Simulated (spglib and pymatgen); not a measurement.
Space group Pm-3m (No. 221); a = b = c = 5.9325 Å, α = β = γ = 90.00°

| atom | site | symmetry | x | y | z |
|---|---|---|---|---|---|
| Ca | 3d | 4/mm.m | 0.0000 | 0.0000 | 0.5000 |
| As | 1a | m-3m | 0.0000 | 0.0000 | 0.0000 |
| Br | 3c | 4/mm.m | 0.0000 | 0.5000 | 0.5000 |

### Question
Decompose the zone-centre vibrations into irreducible representations and say which are IR or Raman active.

### Answer
Point group m-3m, 7 atoms in the primitive cell, 21 modes. Γ = 5T1u + 2T2u. Acoustic: T1u. IR active: 4T1u. Raman active: none. Silent: 2T2u. (Labels as in phonopy's character tables, standard setting.)

The structure is the DFT-relaxed one (GGA, GGA+U or r2SCAN) of Materials Project entry mp-27294. Analysis: spglib and pymatgen, 0.01 Å.
